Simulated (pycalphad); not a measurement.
Effect of Cu content in Cr-Cu

Computed with pycalphad from the COST 507 light-alloy database (1999), at 1 atm. The data set is of 1999 and partly superseded. Phase fractions are per mole of atoms. Diffusion is slow at the low end, where real alloys seldom reach equilibrium.

| alloy | liquidus (K) | first solid | solidus (K) | phases at 670 K |
|---|---|---|---|---|
| Cr-2.09Cu (at.%) | 2144 | BCC_A2 | 1348 | BCC_A2 0.98, FCC_A1 0.02 |
| Cr-8.34Cu (at.%) | 2063 | BCC_A2 | 1348 | BCC_A2 0.92, FCC_A1 0.08 |
| Cr-16.68Cu (at.%) | [?] | BCC_A2 | 1348 | [?] |

Q: Some entries are withheld; supply them.

A: 
- Cr-16.68Cu (at.%), liquidus (K): 1996
- Cr-16.68Cu (at.%), phases at 670 K: BCC_A2 0.83, FCC_A1 0.17

FCC_A1 is fcc; BCC_A2 is bcc.
